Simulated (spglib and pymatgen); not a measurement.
**ErGa₂Co₃ in P6/mmm**

Space group P6/mmm (No. 191); a = b = 8.9275 Å, c = 3.8366 Å, α = β = 90.00°, γ = 120.00°

| atom | site | symmetry | x | y | z |
|---|---|---|---|---|---|
| Er | 1a | 6/mmm | 0.0000 | 0.0000 | 0.0000 |
| Er | 2d | -6m2 | 0.3333 | 0.6667 | 0.5000 |
| Ga | 6k | m2m | 0.3152 | 0.3152 | 0.5000 |
| Co | 3f | mmm | 0.0000 | 0.5000 | 0.0000 |
| Co | 6l | mm2 | 0.1832 | 0.3664 | 0.0000 |

Problem. What layers does a cut along (001) meet, and what is the surface unit cell?

Solution. Surface mesh 8.928 Å × 8.928 Å, angle 120.0°, area 69.02 Å². The stacking repeats (up to a lateral shift) every 3.837 Å. Layers (atoms within 0.1 Å grouped), per mesh:

```tsv
layer	height (Å)	atoms	gap to next (Å)
1	0.00	Co9 Er	1.92
2	1.92	Er2 Ga6	1.92
```

The structure is the DFT-relaxed one (GGA, GGA+U or r2SCAN) of Materials Project entry mp-1189735. (spglib and pymatgen; tolerance 0.01 Å.)
